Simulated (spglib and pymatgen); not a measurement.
## Ag3Pt in Pm-3m

Space group Pm-3m (No. 221); a = b = c = 4.056 Å, α = β = γ = 90.00°

| atom | site | symmetry | x | y | z |
|---|---|---|---|---|---|
| Ag | 3c | 4/mm.m | 0.0000 | 0.5000 | 0.5000 |
| Pt | 1a | m-3m | 0.0000 | 0.0000 | 0.0000 |

Q: How many optical modes are there at Γ, of which symmetry, and which show in IR and Raman spectra?

A: Point group m-3m, 4 atoms in the primitive cell, 12 modes. Γ = 3T1u + T2u. Acoustic: T1u. IR active: 2T1u. Raman active: none. Silent: T2u. (Labels as in phonopy's character tables, standard setting.)

Structure: Materials Project mp-12065, relaxed with DFT. (spglib and pymatgen; tolerance 0.01 Å.)
